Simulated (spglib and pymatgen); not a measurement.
An unreduced description of a crystal follows.

```yaml
crystal:
  lattice:
    - [10.49024, 6.44416, 1.84591]
    - [5.24512, 6.44416, 0.00000]
    - [5.24512, 6.44416, 3.69182]
  atoms:
    - { symbol: Ag, position: [0.87444, 0.56631, 0.41086] }
    - { symbol: Ag, position: [0.15872, 0.11065, 0.76872] }
    - { symbol: Ag, position: [0.34520, 0.58093, 0.42548] }
    - { symbol: Ag, position: [0.68796, 0.59603, 0.25410] }
    - { symbol: O, position: [0.81784, 0.97109, 0.32074] }
    - { symbol: O, position: [0.88568, 0.18717, 0.53682] }
    - { symbol: O, position: [0.14748, 0.22663, 0.90592] }
    - { symbol: O, position: [0.21532, 0.94271, 0.62200] }
    - { symbol: O, position: [0.51658, 0.92635, 0.00192] }
    - { symbol: O, position: [0.51658, 0.17635, 0.25192] }
```

**Question.** Determine the space group and list the independent atoms.

**Answer.** Orthorhombic, point group mm2, Pearson symbol oF40; the primitive cell holds 10 atoms. Sites, in one of the equivalent choices of origin:

Space group Fdd2 (No. 43); a = 10.490 Å, b = 12.888 Å, c = 3.692 Å, α = 90.00°, β = 90.00°, γ = 90.00°

```csv
atom,site,symmetry,x,y,z
Ag,16b,1,0.1177,0.2966,0.0006
O,16b,1,0.2670,0.0824,0.1322
O,8a,..2,0.0000,0.0000,0.4127
```

Coordinates from mp-546190 of the Materials Project (computed, not measured). Worked out with spglib and pymatgen to 0.01 Å.
